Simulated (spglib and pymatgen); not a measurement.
```
Dy(MnGe)2
1.0
   -2.03521     2.03521     5.48304
    2.03521    -2.03521     5.48304
    2.03521     2.03521    -5.48304
Dy Mn Ge
1 2 2
Cartesian
  0.00000   0.00000   0.00000
  0.00000   2.03521   2.74152
  2.03521   0.00000   2.74152
  0.00000   0.00000   6.72045
  0.00000   0.00000   4.24563
```

Problem. Give the reciprocal lattice vectors (with 2π) and the volume of the Brillouin zone.

Solution. rows in 1/Å:
```
0.0000  1.5436  0.5730
1.5436  0.0000  0.5730
1.5436  1.5436  0.0000
```

Zone volume 2.730 Å⁻³.

Problem. How many irreducible k-points remain of a Γ-centred 11×11×11 mesh, with time reversal?

Solution. 126 of 1331.

The structure is the DFT-relaxed one (GGA, GGA+U or r2SCAN) of Materials Project entry mp-21000. (spglib and pymatgen; tolerance 0.01 Å.)
